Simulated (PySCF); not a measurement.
Proton-shift isomers of CC(=O)CC#N. All species are isolated molecules in the gas phase. One relaxed conformer stands for each flexible species; it need not be the lowest. Strings in code marks are SMILES.

The LUMO from two functionals at the same geometries (CAM-B3LYP-D3(BJ)/def2-TZVP), both in PySCF: PBE-D3(BJ)/def2-TZVP and TPSSh-D3(BJ)/def2-TZVP. 

| species | PBE-D3(BJ)/def2-TZVP (eV) | TPSSh-D3(BJ)/def2-TZVP (eV) |
|---|---|---|
| `CC(=O)CC#N` | -2.30 | -1.67 |
| `C=C(O)CC#N` | -0.97 | -0.39 |
| `C/C(O)=C/C#N` | -1.80 | -1.29 |
| `N#C/C=C(\C)O` | -1.68 | -1.18 |

Over these rows, drawn at random from the members with no instability flagged (it was tested for open shells, ions and some series alone), PBE minus TPSSh-D3(BJ): mean -0.55 eV, from -0.62 eV to -0.51 eV.
